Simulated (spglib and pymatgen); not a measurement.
```cif
data_Sm4Sn4Zn4
_chemical_formula_sum 'Sm4 Zn4 Sn4'
_space_group_name_H-M_alt 'P63/mmc'
_space_group_IT_number 194
_space_group_name_Hall '-P 6c 2c'
_cell_length_a 4.49701
_cell_length_b 4.49701
_cell_length_c 16.46500
_cell_angle_alpha 90.000
_cell_angle_beta 90.000
_cell_angle_gamma 120.000
loop_
_atom_site_label
_atom_site_type_symbol
_atom_site_symmetry_multiplicity
_atom_site_Wyckoff_symbol
_atom_site_fract_x
_atom_site_fract_y
_atom_site_fract_z
_atom_site_occupancy
Sm1 Sm 2 a 0.00000 0.00000 0.00000 1
Sm2 Sm 2 b 0.00000 0.00000 0.25000 1
Zn1 Zn 4 f 0.33333 0.66667 0.15888 1
Sn1 Sn 4 f 0.66667 0.33333 0.11540 1
```

Question: Decompose the zone-centre vibrations into irreducible representations and say which are IR or Raman active.

Answer: Point group 6/mmm, 12 atoms in the primitive cell, 36 modes. Γ = 2A1g + 3B1g + 2E1g + 3E2g + 4A2u + 3B2u + 4E1u + 3E2u. Acoustic: A2u + E1u. IR active: 3A2u + 3E1u. Raman active: 2A1g + 2E1g + 3E2g. Silent: 3B1g + 3B2u + 3E2u. (Labels as in phonopy's character tables, standard setting.)

Question: Which tensor components does the point group allow?

Answer: 
| Item | Result |
|---|---|
| Point group | 6/mmm |
| Centre of inversion | yes |
| Chiral (Sohncke) group | no |
| Spontaneous polarisation | forbidden |
| Dielectric tensor | 2 independent; non-zero ε11, ε22, ε33 |
| Piezoelectric tensor | all zero |
| Elastic tensor | 5 independent; non-zero C11, C12, C13, C22, C23, C33, C44, C55, C66 |

(Cartesian frame: a along x, b in the xy plane; Voigt indices.)

Structure: Materials Project mp-570159, relaxed with DFT. By spglib and pymatgen, symprec 0.01 Å.
